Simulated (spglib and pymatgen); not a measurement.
**CsSc(WO4)2: one structure**

```cif
data_Cs2O16Sc2W4
_chemical_formula_sum 'Cs2 Sc2 W4 O16'
_space_group_name_H-M_alt 'C2/m'
_space_group_IT_number 12
_space_group_name_Hall '-C 2y'
_cell_length_a 9.66019
_cell_length_b 5.99945
_cell_length_c 8.81350
_cell_angle_alpha 90.000
_cell_angle_beta 94.197
_cell_angle_gamma 90.000
loop_
_atom_site_label
_atom_site_type_symbol
_atom_site_symmetry_multiplicity
_atom_site_Wyckoff_symbol
_atom_site_fract_x
_atom_site_fract_y
_atom_site_fract_z
_atom_site_occupancy
Cs1 Cs 2 c 0.50000 0.50000 0.50000 1
Sc1 Sc 2 a 0.00000 0.00000 0.00000 1
W1 W 4 i 0.36735 0.00000 0.19149 1
O1 O 4 i 0.31885 0.00000 0.38180 1
O2 O 8 j 0.47048 0.25236 0.16535 1
O3 O 4 i 0.21530 0.00000 0.05728 1
```

Problem. With the formal charges Cs +1, Sc +3, W +6, O -2, give the electrostatic site potentials and the Ewald energy per formula unit.

Solution. Ewald energy -609.91 eV per CsSc(WO4)2 (-58847 kJ/mol). Potentials: Cs (2c) -11.25 V, Sc (2a) -33.94 V, W (4i) -56.24 V, O (4i at 0.319, 0.000, 0.382) 24.50 V, O (8j) 27.64 V, O (4i at 0.215, 0.000, 0.057) 28.20 V (zero of potential: the cell average). This is the point-charge term alone, without repulsion, polarisation or covalency.

Structure: Materials Project mp-1213174, relaxed with DFT. Worked out with spglib and pymatgen to 0.01 Å.
